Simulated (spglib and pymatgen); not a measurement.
Space group P2₁2₁2₁ (No. 19); a = 6.882 Å, b = 7.270 Å, c = 18.572 Å, α = β = γ = 90.00°

| atom | site | symmetry | x | y | z |
|---|---|---|---|---|---|
| Cs | 4a | 1 | 0.1132 | 0.5777 | 0.0174 |
| Cs | 4a | 1 | 0.4246 | 0.2567 | 0.1634 |
| S | 4a | 1 | 0.0895 | 0.0755 | 0.0273 |
| S | 4a | 1 | 0.0342 | 0.2364 | 0.6540 |
| S | 4a | 1 | 0.0692 | 0.6202 | 0.3817 |
| S | 4a | 1 | 0.0666 | 0.3961 | 0.3122 |
| S | 4a | 1 | 0.2488 | 0.1899 | 0.3510 |

Question: Which lines does a powder of this crystal give with Cu Kα radiation (λ = 1.54184 Å)?

Answer: Simulated powder pattern, Cu Kα, λ = 1.54184 Å (kinematic, ideal powder, no thermal factors, no anomalous dispersion; the 30 strongest lines at most, above 1 %, up to 2θ = 90°):

```json
[
 {"2θ (°)": "9.52", "d (Å)": "9.286", "I/Imax (%)": "21", "hkl": "(002)"},
 {"2θ (°)": "13.72", "d (Å)": "6.453", "I/Imax (%)": "23", "hkl": "(101)"},
 {"2θ (°)": "17.75", "d (Å)": "4.998", "I/Imax (%)": "18", "hkl": "(110)"},
 {"2θ (°)": "18.38", "d (Å)": "4.826", "I/Imax (%)": "40", "hkl": "(111)"},
 {"2θ (°)": "18.83", "d (Å)": "4.713", "I/Imax (%)": "33", "hkl": "(013)"},
 {"2θ (°)": "20.18", "d (Å)": "4.401", "I/Imax (%)": "40", "hkl": "(112)"},
 {"2θ (°)": "22.87", "d (Å)": "3.889", "I/Imax (%)": "40", "hkl": "(113)"},
 {"2θ (°)": "25.89", "d (Å)": "3.441", "I/Imax (%)": "18", "hkl": "(200)"},
 {"2θ (°)": "26.20", "d (Å)": "3.402", "I/Imax (%)": "30", "hkl": "(114)"},
 {"2θ (°)": "26.33", "d (Å)": "3.385", "I/Imax (%)": "39", "hkl": "(022)"},
 {"2θ (°)": "27.28", "d (Å)": "3.269", "I/Imax (%)": "44", "hkl": "(105)"},
 {"2θ (°)": "27.75", "d (Å)": "3.214", "I/Imax (%)": "19", "hkl": "(120)"},
 {"2θ (°)": "28.18", "d (Å)": "3.167", "I/Imax (%)": "59", "hkl": "(121)"},
 {"2θ (°)": "28.70", "d (Å)": "3.110", "I/Imax (%)": "23", "hkl": "(210)"},
 {"2θ (°)": "28.84", "d (Å)": "3.095", "I/Imax (%)": "59", "hkl": "(006)"},
 {"2θ (°)": "29.41", "d (Å)": "3.037", "I/Imax (%)": "32", "hkl": "(122)"},
 {"2θ (°)": "29.70", "d (Å)": "3.008", "I/Imax (%)": "100", "hkl": "(203)"},
 {"2θ (°)": "29.97", "d (Å)": "2.981", "I/Imax (%)": "23", "hkl": "(115)"},
 {"2θ (°)": "31.25", "d (Å)": "2.862", "I/Imax (%)": "36", "hkl": "(024)"},
 {"2θ (°)": "31.36", "d (Å)": "2.853", "I/Imax (%)": "23", "hkl": "(123)"},
 {"2θ (°)": "36.27", "d (Å)": "2.477", "I/Imax (%)": "28", "hkl": "(221)"},
 {"2θ (°)": "36.98", "d (Å)": "2.431", "I/Imax (%)": "21", "hkl": "(125)"},
 {"2θ (°)": "41.14", "d (Å)": "2.194", "I/Imax (%)": "12", "hkl": "(216)"},
 {"2θ (°)": "44.27", "d (Å)": "2.046", "I/Imax (%)": "19", "hkl": "(127)"},
 {"2θ (°)": "46.89", "d (Å)": "1.938", "I/Imax (%)": "16", "hkl": "(232)"},
 {"2θ (°)": "47.90", "d (Å)": "1.899", "I/Imax (%)": "12", "hkl": "(322)"},
 {"2θ (°)": "51.02", "d (Å)": "1.790", "I/Imax (%)": "16", "hkl": "(324)"},
 {"2θ (°)": "52.29", "d (Å)": "1.750", "I/Imax (%)": "18", "hkl": "(141)"},
 {"2θ (°)": "56.09", "d (Å)": "1.640", "I/Imax (%)": "15", "hkl": "(1 0 11)+(332)"},
 {"2θ (°)": "56.39", "d (Å)": "1.632", "I/Imax (%)": "14", "hkl": "(308)"}
]
```

Coordinates from mp-1193140 of the Materials Project (computed, not measured). Worked out with spglib and pymatgen to 0.01 Å.
